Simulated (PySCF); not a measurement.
Gas-phase reaction: Si(NH2)4 + 3 Si ⇌ 4 N + 4 SiH2

Method: PySCF energies plus ideal-gas RRHO corrections (1 bar). † marks an energy on the PBE0/def2-TZVP geometry and frequencies; other levels use their own. Open shells (unrestricted): Si (multiplicity 3), N (multiplicity 4); the rest are closed-shell singlets. Spin-orbit splitting is ignored; it lowers the true energy and changes the entropy of Si. B3LYP is the form with VWN-RPA correlation. Si(NH2)4: computed as isolated molecules; such fragments, hydroxides, amides, oligomers or adducts are transient or little studied in the gas.

PBE/def2-TZVP† gives ΔH°(298 K) = 2099 kJ.

Task: What do PBE/def2-SVP, ωB97X-V/def2-TZVP†, B3LYP/def2-TZVP† give?

Result: PBE/def2-SVP: 2065 kJ; ωB97X-V/def2-TZVP†: 1968 kJ; B3LYP/def2-TZVP†: 1938 kJ. For scale, ΔH°(298 K) is 2099 kJ at this level, 1957 kJ at ωB97M-V/def2-TZVP†, and runs from 1026 to 2891 kJ over the 18 levels computed.
